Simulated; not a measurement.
Input and output of a self-consistent single point for MnS (R3m, 4 atoms in the cell) (unnamed code).

Method of the run: PBE (plane waves, PAW; the unnamed code).

```yaml
crystal:
  lattice:
    - [5.24610, 2.62305, 2.62305]
    - [2.62305, 5.24610, 2.62305]
    - [2.62305, 2.62305, 5.24610]
  atoms:
    - { symbol: Mn, position: [0.00275, 0.00275, 0.00275], spin: 5.0 }
    - { symbol: Mn, position: [0.50000, 0.50000, 0.50000], spin: -5.0 }
    - { symbol: S, position: [0.25000, 0.25000, 0.25000] }
    - { symbol: S, position: [0.75000, 0.75000, 0.75000] }
```
(The spins are starting values, not results.)

Reference input (self-consistent single point, DFT, PBE, plane waves, default PAW files): basis.ecutwfc = 420 eV; kpoints.mp_grid.grid = 5 5 5; hamiltonian.xc = pbe; hamiltonian.pseudopotentials = {kind: paw} (the program's default PAW files); magnetization.spin_polarized = true; scf.occupations.method = fermi_dirac; scf.occupations.width = 0.02 eV. This run's input differs from it in these lines:

Input for the unnamed code:
```diff
@@ -11,3 +11,3 @@
 basis:
-  ecutwfc: 420.0
+  ecutwfc: 295.0
 kpoints:
```

Output (repeated stretches shortened):

```
SCF iter   1: F=—  HF=-9603.449621 eV  |F-HF|=—  |Δ(HF+E_count)|=         —  Δρ=4.42e-2 (↑4.42e-2 ↓4.42e-2)  dr2=4.30e0  dr2_m=9.39e-2  M=0.000 μB ∫|m|=8.966 μB  β_m=0.30  ethr=3.10e-3  ⟨swp⟩=4.5  Hψ=4481  notcnv=0
Mixer restart at iter 1: flushing history
all-band conjugate gradients solve this SCF's bands
preconditioner: auto → Resta (q_TF=auto, 2.493 Å⁻¹)
   [... lines left out ...]
SCF iter   9: F=—  HF=-9603.517736 eV  |F-HF|=—  |Δ(HF+E_count)|=   9.46e-7  Δρ=2.46e-6 (↑2.46e-6 ↓2.43e-6)  dr2=1.34e-8  dr2_m=1.16e-10  M=0.000 μB ∫|m|=8.977 μB  β_m=0.91  ethr=1.07e-9  ⟨swp⟩=2.0  Hψ=1708  notcnv=0  defer=187
SCF iter  10: F=-9603.517736 eV  HF=-9603.517736 eV  |F-HF|=3.95e-10  |Δ(HF+E_count)|=   1.52e-8  Δρ=8.39e-7 (↑8.39e-7 ↓5.98e-7)  dr2=6.35e-10  dr2_m=1.50e-10  M=0.000 μB ∫|m|=8.977 μB  ethr=3.19e-11  ⟨swp⟩=6.2  Hψ=5103  notcnv=0
SCF 1 converged in 10 iterations: F = -9603.517736 eV  dr2 = 6.35e-10
Magnetization: 0.0000 μB (21.0000 up, 21.0000 down)
Absolute magnetization: 8.9796 μB (∫|ρ↑−ρ↓|, with the PAW one-centre terms)
Spin contamination: 4.7038 ħ² per cell (⟨S²⟩ above its minimum at these occupations)
Per-site moments (μB) at R_I (Å): [(4.1814115399321725, 1.0702341753762807), (-4.194632649510007, 1.082008125), (-0.003981082540621537, 1.082008125), (0.0041288361116721016, 1.0702341753762807)]
Free energy (F): -9603.517736 eV
Internal energy: -9603.517736 eV  (E = F + TS)
E sigma→0 (E₀):  -9603.517736 eV
Fermi energy:    9.967051 eV
--- Forces (eV/Å), atoms counted from 1 ---
  atom   1  Mn    -0.11963210    -0.11963210    -0.11963210
  atom   2  Mn     0.05844928     0.05844928     0.05844928
  atom   3  S      0.02759658     0.02759658     0.02759658
  atom   4  S      0.03358311     0.03358311     0.03358311
--- Stress (GPa, compression-positive) ---
       -4.288473      -0.259147      -0.259147
       -0.259147      -4.288473      -0.259147
       -0.259147      -0.259147      -4.288473
  P = ⅓ Tr σ = -4.2885 GPa (-42.885 kbar)
  The stress holds the Pulay correction. Without it, at fixed plane waves, as pw.x and ABINIT print it: P = -11.7509 GPa
```

The run converged in 10 iterations. Against the reference run the free energy rises by 87.9 meV/atom, the pressure goes from -4.41 to -4.29 GPa, the largest force goes from 0.199 to 0.207 eV/Å and the gap on the mesh moves little (1.054 to 1.063 eV).

The starting cell has typed, rounded lattice constants, without a prior relaxation at this level. Its lattice was rescaled by up to half a per cent. One atom was moved a little off its site on purpose. The magnetic order is the one reached from the typed start; others were not searched systematically. The unnamed code's pressure includes its estimate of the finite-basis (Pulay) stress. Without the estimate this run gives -11.75 GPa. The cutoff lies below the one recommended for these files.
